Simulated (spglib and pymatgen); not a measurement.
```
CELL_PARAMETERS angstrom
      1.65275     0.95421     8.89360
     -1.65275     0.95421     8.89360
      0.00000    -1.90843     8.89360
ATOMIC_POSITIONS crystal
  Nb 0.37829 0.37829 0.37829
  Nb 0.62171 0.62171 0.62171
  C  0.00000 0.00000 0.00000
  S  0.22768 0.22768 0.22768
  S  0.77232 0.77232 0.77232
```

Q: Give the reciprocal lattice vectors (with 2π) and the volume of the Brillouin zone.

A: rows in 1/Å:
```
 1.9008   1.0974   0.2355
-1.9008   1.0974   0.2355
 0.0000  -2.1949   0.2355
```

Zone volume 2.948 Å⁻³.

Q: Reduce the Γ-centred 12×12×12 Monkhorst–Pack mesh by symmetry and time reversal: how many points are left?

A: 189 of 1728.

Q: Which high-symmetry points and path would a band plot use?

A: One answer among several that fit: the path of Hinuma et al. (seekpath, lattice type hR1): Γ–T, T–H_2, H_0–L, L–Γ, Γ–S_0, S_2–F, F–Γ.

```
point      k1       k2      k3
-----  ------  -------  ------
Γ      0.0000   0.0000  0.0000
T      0.5000   0.5000  0.5000
H_2    0.8257   0.1743  0.5000
H_0    0.5000  -0.1743  0.1743
L      0.5000   0.0000  0.0000
S_0    0.3372  -0.3372  0.0000
S_2    0.6628   0.0000  0.3372
F      0.5000   0.0000  0.5000
```

Structure: Materials Project mp-4384, relaxed with DFT. By spglib and pymatgen, symprec 0.01 Å.
